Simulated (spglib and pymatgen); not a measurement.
The cell below is in an arbitrary setting: basis, origin, orientation and order of atoms are not standard.

```xyz
18
Lattice="7.2854 0.0000 -10.3293 -3.6427 3.7476 -5.1646 -7.2854 7.4952 0.0000" Properties=species:S:1:pos:R:3 pbc="T T T"
Co    -5.5081     7.4315    -5.6612
Co     1.7773     3.6839   -10.8258
Cs    -0.0440     3.6839    -6.9379
Cs     3.5987     3.6839   -14.7138
Cu    -0.0440     1.8101    -3.0789
Cu     3.5987     1.8101    -8.2435
F     -5.1001     8.8796    -6.9524
F     -1.4574     2.2358    -1.7877
F     -5.1001     9.7310    -9.5347
F      3.5987     3.6839   -11.5551
F      1.3693     5.1320   -12.1170
F     -2.2734     5.9834    -6.9524
F     -0.0440     7.4315   -12.6965
F     -1.4574     8.8796   -14.6993
F     -3.6867     7.4315    -8.9552
F     -7.3294    11.1791   -10.0966
F      1.3693     5.9834   -14.6993
F      1.3693     1.3844    -4.3701
```

### Question
Reduce this cell to its standard setting and name the space group.

### Answer
Orthorhombic, point group mmm, Pearson symbol oI36; the primitive cell holds 18 atoms. Sites, in one of the equivalent choices of origin:

Space group Imma (No. 74); a = 7.285 Å, b = 7.495 Å, c = 10.329 Å, α = β = γ = 90.00°

```json
[
 {"atom": "Cs", "site": "4e", "symmetry": "mm2", "x": "0.0000", "y": "0.7500", "z": "0.1264"},
 {"atom": "Co", "site": "4c", "symmetry": ".2/m.", "x": "0.2500", "y": "0.2500", "z": "0.2500"},
 {"atom": "Cu", "site": "4b", "symmetry": "2/m..", "x": "0.0000", "y": "0.0000", "z": "0.5000"},
 {"atom": "F", "site": "4e", "symmetry": "mm2", "x": "0.0000", "y": "0.2500", "z": "0.1794"},
 {"atom": "F", "site": "4e", "symmetry": "mm2", "x": "0.0000", "y": "0.2500", "z": "0.5689"},
 {"atom": "F", "site": "16j", "symmetry": "1", "x": "0.3060", "y": "0.0568", "z": "0.1250"}
]
```

Coordinates from mp-1225979 of the Materials Project (computed, not measured). Analysis: spglib and pymatgen, 0.01 Å.
